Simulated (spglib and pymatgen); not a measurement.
# Ti2CuSb3: a form to analyse

The cell below is in an arbitrary setting: basis, origin, orientation and order of atoms are not standard.

```xyz
6
Lattice="0.0000 -3.8079 8.2739 3.8079 0.0000 0.0000 3.8079 0.0000 8.2739" Properties=species:S:1:pos:R:3 pbc="T T T"
Cu     5.0317    -3.7682    14.1240
Sb     3.1278    -1.8643     5.8501
Sb     5.0317    -1.8643     8.9524
Sb     3.1278    -3.7682    11.0217
Ti     6.9357    -3.7682    16.2968
Ti     5.0317    -1.8643    11.9512
```

Task: Find the space group, the conventional cell and the occupied Wyckoff positions.

Result: Tetragonal, point group -42m, Pearson symbol tP6; the primitive cell holds 6 atoms. Sites, in one of the equivalent choices of origin:

Space group P-4m2 (No. 115); a = b = 3.8079 Å, c = 8.2739 Å, α = β = γ = 90.00°

| atom | site | symmetry | x | y | z |
|---|---|---|---|---|---|
| Ti | 2g | 2mm. | 0.5000 | 0.0000 | 0.2626 |
| Cu | 1a | -4m2 | 0.0000 | 0.0000 | 0.0000 |
| Sb | 2g | 2mm. | 0.0000 | 0.5000 | 0.3750 |
| Sb | 1b | -4m2 | 0.5000 | 0.5000 | 0.0000 |

Structure: Materials Project mp-505804, relaxed with DFT. Worked out with spglib and pymatgen to 0.01 Å.
